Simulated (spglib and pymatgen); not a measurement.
A powder of Cs$_{2}$ScTlBr$_{6}$ is cubic.

Simulated powder pattern, Mo Kα, λ = 0.71073 Å (kinematic, ideal powder, no thermal factors, no anomalous dispersion; the 18 strongest lines at most, above 1 %, up to 2θ = 45°):

| 2θ (°) | I/Imax (%) |
|---|---|
| 6.93 | 13 |
| 9.81 | 61 |
| 11.51 | 21 |
| 12.02 | 48 |
| 13.89 | 100 |
| 15.14 | 25 |
| 17.03 | 27 |
| 19.69 | 75 |
| 22.04 | 21 |
| 23.14 | 19 |
| 24.18 | 26 |
| 26.15 | 22 |
| 26.85 | 17 |
| 27.99 | 12 |
| 31.37 | 33 |
| 34.46 | 23 |
| 35.91 | 12 |
| 42.54 | 12 |

Problem. Index the lines and give the lattice centring and cell parameters.

Solution. Centring F, a = b = c = 11.7553 Å, α = β = γ = 90.00°. Lines: 6.93° (200), 9.81° (220), 11.51° (311), 12.02° (222), 13.89° (400), 15.14° (331), 17.03° (422), 19.69° (440), 22.04° (620), 23.14° (622), 24.18° (444), 26.15° (642), 26.85° (731)+(553), 27.99° (800), 31.37° (840), 34.46° (844), 35.91° (10 2 0)+(862), 42.54° (884)+(12 0 0). The structure behind the pattern has space group Fm-3m (No. 225); the lines alone need not fix it.

Coordinates from mp-1112493 of the Materials Project (computed, not measured). By spglib and pymatgen, symprec 0.01 Å.
